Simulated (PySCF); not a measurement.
Stepwise substitution at one centre (Ge Br-OCH3). Isolated molecules, 0 K electronic values unless said otherwise. One relaxed conformer stands for each flexible species; it need not be the lowest. Strings in code marks are SMILES.

Level of theory: PySCF 2.14.0 with ωB97X-D3(BJ)/def2-TZVP // PBE0-D3(BJ)/def2-SVP. Excitations are Tamm–Dancoff values on a coarser integration grid. The basis has no diffuse functions, so Rydberg states are missing or too high.

| species | HOMO–LUMO gap (eV) | T1 excitation (TDA) (eV) | S1–T1 gap (TDA) (eV) |
|---|---|---|---|
| 0 of 4 Br replaced by OCH3 (`[Br][Ge]([Br])([Br])[Br]`) | 10.33 | – | – |
| 1 of 4 Br replaced by OCH3 (`C[O][Ge]([Br])([Br])[Br]` (C–O–Ge–Br torsion 60°)) | 10.85 | ___ | 0.45 |
| 2 of 4 Br replaced by OCH3 | 11.58 | 5.71 | 0.52 |
| 3 of 4 Br replaced by OCH3 (`C[O][Ge]([Br])([O]C)[O]C`) | ___ | 6.46 | 0.52 |
| 4 of 4 Br replaced by OCH3 (`C[O][Ge]([O]C)([O]C)[O]C`) | 13.01 | ___ | 0.52 |

Question: Some entries are withheld; supply them.

Answer: 
- 1 of 4 Br replaced by OCH3 (`C[O][Ge]([Br])([Br])[Br]` (C–O–Ge–Br torsion 60°)), T1 excitation (TDA) (eV): 5.24
- 3 of 4 Br replaced by OCH3 (`C[O][Ge]([Br])([O]C)[O]C`), HOMO–LUMO gap (eV): 12.50
- 4 of 4 Br replaced by OCH3 (`C[O][Ge]([O]C)([O]C)[O]C`), T1 excitation (TDA) (eV): 7.07
